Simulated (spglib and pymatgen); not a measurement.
## Tm$_{3}$Ir in Pnma

Space group Pnma (No. 62); a = 7.1238 Å, b = 8.9405 Å, c = 6.3478 Å, α = 90.00°, β = 90.00°, γ = 90.00°

```json
[
 {"atom": "Tm", "site": "8d", "symmetry": "1", "x": "0.1758", "y": "0.0613", "z": "0.1779"},
 {"atom": "Tm", "site": "4c", "symmetry": ".m.", "x": "0.0354", "y": "0.2500", "z": "0.6221"},
 {"atom": "Ir", "site": "4c", "symmetry": ".m.", "x": "0.3882", "y": "0.2500", "z": "0.4662"}
]
```

Task: Do the factor-group analysis of the Γ-point phonons.

Result: Point group mmm, 16 atoms in the primitive cell, 48 modes. Γ = 7Ag + 5B1g + 7B2g + 5B3g + 5Au + 7B1u + 5B2u + 7B3u. Acoustic: B1u + B2u + B3u. IR active: 6B1u + 4B2u + 6B3u. Raman active: 7Ag + 5B1g + 7B2g + 5B3g. Silent: 5Au. (Labels as in phonopy's character tables, standard setting.)

Structure: Materials Project mp-1188237, relaxed with DFT. By spglib and pymatgen, symprec 0.01 Å.
